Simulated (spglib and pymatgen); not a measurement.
In(FeO₂)₂: a form to analyse

```cif
data_Fe6In3O12
_chemical_formula_sum 'In3 Fe6 O12'
_space_group_name_H-M_alt 'R-3m :H'
_space_group_IT_number 166
_space_group_name_Hall '-R 3 2"'
_cell_length_a 3.40243
_cell_length_b 3.40243
_cell_length_c 26.07667
_cell_angle_alpha 90.000
_cell_angle_beta 90.000
_cell_angle_gamma 120.000
loop_
_atom_site_label
_atom_site_type_symbol
_atom_site_symmetry_multiplicity
_atom_site_Wyckoff_symbol
_atom_site_fract_x
_atom_site_fract_y
_atom_site_fract_z
_atom_site_occupancy
In1 In 3 a 0.00000 0.00000 0.00000 1
Fe1 Fe 6 c 0.00000 0.00000 0.21493 1
O1 O 6 c 0.00000 0.00000 0.29217 1
O2 O 6 c 0.00000 0.00000 0.12940 1
```

List the strongest reflections for Ag Kα radiation (λ = 0.560885 Å).

Simulated powder pattern, Ag Kα, λ = 0.560885 Å (kinematic, ideal powder, no thermal factors, no anomalous dispersion; the 30 strongest lines at most, above 1 %, up to 2θ = 30°):

```json
[
 {"2θ (°)": "3.70", "d (Å)": "8.692", "I/Imax (%)": "25", "hkl": "(0003)"},
 {"2θ (°)": "7.40", "d (Å)": "4.346", "I/Imax (%)": "31", "hkl": "(0006)"},
 {"2θ (°)": "10.99", "d (Å)": "2.928", "I/Imax (%)": "100", "hkl": "(1 0 -1 1)"},
 {"2θ (°)": "11.11", "d (Å)": "2.897", "I/Imax (%)": "63", "hkl": "(0009)"},
 {"2θ (°)": "11.99", "d (Å)": "2.685", "I/Imax (%)": "99", "hkl": "(1 0 -1 4)"},
 {"2θ (°)": "12.55", "d (Å)": "2.565", "I/Imax (%)": "83", "hkl": "(0 1 -1 5)"},
 {"2θ (°)": "13.94", "d (Å)": "2.311", "I/Imax (%)": "7.1", "hkl": "(1 0 -1 7)"},
 {"2θ (°)": "14.74", "d (Å)": "2.186", "I/Imax (%)": "22", "hkl": "(0 1 -1 8)"},
 {"2θ (°)": "16.51", "d (Å)": "1.953", "I/Imax (%)": "57", "hkl": "(1 0 -1 10)"},
 {"2θ (°)": "18.57", "d (Å)": "1.738", "I/Imax (%)": "6.5", "hkl": "(0 0 0 15)"},
 {"2θ (°)": "18.98", "d (Å)": "1.701", "I/Imax (%)": "76", "hkl": "(1 1 -2 0)"},
 {"2θ (°)": "19.34", "d (Å)": "1.670", "I/Imax (%)": "3.5", "hkl": "(1 1 -2 3)"},
 {"2θ (°)": "19.47", "d (Å)": "1.658", "I/Imax (%)": "18", "hkl": "(1 0 -1 13)"},
 {"2θ (°)": "20.39", "d (Å)": "1.584", "I/Imax (%)": "13", "hkl": "(1 1 -2 6)"},
 {"2θ (°)": "20.52", "d (Å)": "1.574", "I/Imax (%)": "50", "hkl": "(0 1 -1 14)"},
 {"2θ (°)": "21.98", "d (Å)": "1.471", "I/Imax (%)": "14", "hkl": "(0 2 -2 1)"},
 {"2θ (°)": "22.04", "d (Å)": "1.467", "I/Imax (%)": "54", "hkl": "(1 1 -2 9)"},
 {"2θ (°)": "22.32", "d (Å)": "1.449", "I/Imax (%)": "6.0", "hkl": "(0 0 0 18)"},
 {"2θ (°)": "22.51", "d (Å)": "1.437", "I/Imax (%)": "17", "hkl": "(0 2 -2 4)"},
 {"2θ (°)": "22.82", "d (Å)": "1.418", "I/Imax (%)": "16", "hkl": "(2 0 -2 5)"},
 {"2θ (°)": "24.11", "d (Å)": "1.343", "I/Imax (%)": "5.0", "hkl": "(2 0 -2 8)"},
 {"2θ (°)": "25.26", "d (Å)": "1.283", "I/Imax (%)": "15", "hkl": "(0 2 -2 10)"},
 {"2θ (°)": "26.05", "d (Å)": "1.244", "I/Imax (%)": "9.4", "hkl": "(1 0 -1 19)"},
 {"2θ (°)": "26.67", "d (Å)": "1.216", "I/Imax (%)": "12", "hkl": "(1 1 -2 15)"},
 {"2θ (°)": "27.32", "d (Å)": "1.187", "I/Imax (%)": "6.0", "hkl": "(0 2 -2 13)"},
 {"2θ (°)": "28.09", "d (Å)": "1.156", "I/Imax (%)": "17", "hkl": "(2 0 -2 14)"},
 {"2θ (°)": "29.20", "d (Å)": "1.113", "I/Imax (%)": "10", "hkl": "(2 1 -3 1)"},
 {"2θ (°)": "29.46", "d (Å)": "1.103", "I/Imax (%)": "14", "hkl": "(1 1 -2 18)"},
 {"2θ (°)": "29.60", "d (Å)": "1.098", "I/Imax (%)": "13", "hkl": "(2 1 -3 4)"},
 {"2θ (°)": "29.84", "d (Å)": "1.089", "I/Imax (%)": "14", "hkl": "(1 2 -3 5)"}
]
```

Coordinates from mp-20693 of the Materials Project (computed, not measured). Worked out with spglib and pymatgen to 0.01 Å.
